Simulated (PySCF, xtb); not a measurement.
Ga(H)(Et)(OH) (C2H7GaO), SMILES C[CH2][GaH][OH]. The values are those of a single conformer.

Harmonic wavenumbers (cm⁻¹) from GFN2-xTB (xtb 6.7.1) at its own minimum, in rising order: 30, 109, 204, 217, 246, 275, 391, 448, 559, 615, 626, 917, 976, 1045, 1190, 1212, 1404, 1453, 1487, 1490, 1638, 2921, 2939, 2978, 2985, 2997, 3705.

Task: What does PySCF with B3LYP-D3(BJ)/def2-SVP give at its own minimum? (The exact figures need the calculation; the answer reports its results.)

Result: 64, 116, 211, 284, 356, 499, 526, 604, 638, 688, 797, 937, 964, 1038, 1217, 1243, 1398, 1430, 1474, 1482, 1973, 3014, 3024, 3064, 3084, 3095, 3846. Paired by order, the mean absolute difference is 79 cm⁻¹ and the zero-point energies are 50.1 and 53.0 kcal/mol.
